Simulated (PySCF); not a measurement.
Gas-phase reaction: 6 H3SiCCH + C3H8 → 2 c-Si3H6 + 5 C3H4 (allene)

Energies from PySCF, thermal terms from the rigid-rotor harmonic-oscillator model, ideal gas at 1 bar. † marks an energy on the PBE0/def2-TZVP geometry and frequencies; other levels use their own. MP2 freezes the core. 6-31G* has spherical d functions here. All species are closed-shell singlets. B3LYP is the form with VWN-RPA correlation. c-Si3H6: computed as isolated molecules; such fragments, hydroxides, amides, oligomers or adducts are transient or little studied in the gas. MP2 isn't extrapolated to the basis-set limit; its ΔH°(298 K) is 244.7 kJ in def2-SVP and 268.9 kJ in def2-TZVPP. The harmonic model lacks anharmonicity and excited electronic states, which grow with temperature; levels with a mode under 35 cm⁻¹ are left out. Internal rotation in C3H8 is treated as a harmonic vibration of one conformer, which makes the entropy rough.

ΔH° and ΔS° at 298 K: B3LYP/6-31G* 38 kJ, -56 J/K; HF/6-31G* 252 kJ, -58 J/K; HF/def2-TZVP† 280 kJ, -50 J/K; M06-2X/def2-TZVP† 130 kJ, -50 J/K; MP2/def2-SVP† 245 kJ, -50 J/K.

Question: With the heat capacities included, give log10 K (1 bar) at 600, 800, 1800, 2000, 2500 K from B3LYP/6-31G*, HF/6-31G*, HF/def2-TZVP†, M06-2X/def2-TZVP†, MP2/def2-SVP†.

Answer: 
```tsv
T (K)	B3LYP/6-31G*	HF/6-31G*	HF/def2-TZVP†	M06-2X/def2-TZVP†	MP2/def2-SVP†
600	-6.3	-25.0	-27.0	-13.9	-23.9
800	-5.5	-19.5	-20.9	-11.1	-18.6
1800	-4.4	-10.6	-11.0	-6.6	-9.9
2000	-4.3	-9.9	-10.2	-6.3	-9.3
2500	-4.2	-8.7	-8.8	-5.6	-8.0
```
